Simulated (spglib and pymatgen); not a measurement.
```cif
data_Cs12Sb20Se36
_chemical_formula_sum 'Cs12 Sb20 Se36'
_space_group_name_H-M_alt 'C2/m'
_space_group_IT_number 12
_space_group_name_Hall '-C 2y'
_cell_length_a 9.65656
_cell_length_b 26.31552
_cell_length_c 9.72699
_cell_angle_alpha 90.000
_cell_angle_beta 106.810
_cell_angle_gamma 90.000
loop_
_atom_site_label
_atom_site_type_symbol
_atom_site_symmetry_multiplicity
_atom_site_Wyckoff_symbol
_atom_site_fract_x
_atom_site_fract_y
_atom_site_fract_z
_atom_site_occupancy
Cs1 Cs 4 h 0.50000 0.08010 0.50000 1
Cs2 Cs 8 j 0.27070 0.28340 0.24000 1
Sb1 Sb 8 j 0.16040 0.12270 0.16110 1
Sb2 Sb 4 g 0.00000 0.42410 0.00000 1
Sb3 Sb 4 h 0.50000 0.42570 0.50000 1
Sb4 Sb 4 i 0.37450 0.50000 0.11880 1
Se1 Se 8 j 0.15950 0.15860 0.40390 1
Se2 Se 8 j 0.40670 0.15730 0.15640 1
Se3 Se 4 i 0.12890 0.00000 0.37600 1
Se4 Se 4 i 0.36910 0.00000 0.12540 1
Se5 Se 4 g 0.00000 0.19370 0.00000 1
Se6 Se 8 j 0.26950 0.42410 0.22960 1
```

Q: With the formal charges Cs +1, Sb +3, Se -2, give the electrostatic site potentials and the Ewald energy per formula unit.

A: Ewald energy -310.23 eV per Cs3Sb5Se9 (-29932 kJ/mol). Potentials: Cs (4h) -7.48 V, Cs (8j) -14.57 V, Sb (8j) -19.60 V, Sb (4g) -20.79 V, Sb (4h) -20.51 V, Sb (4i) -10.77 V, Se (8j at 0.159, 0.159, 0.404) 12.80 V, Se (8j at 0.407, 0.157, 0.156) 12.77 V, Se (4i at 0.129, 0.000, 0.376) 23.84 V, Se (4i at 0.369, 0.000, 0.125) 24.13 V, Se (4g) 13.61 V, Se (8j at 0.269, 0.424, 0.230) 21.14 V (zero of potential: the cell average). This is the point-charge term alone, without repulsion, polarisation or covalency.

The structure is the DFT-relaxed one (GGA, GGA+U or r2SCAN) of Materials Project entry mp-1226687. (spglib and pymatgen; tolerance 0.01 Å.)
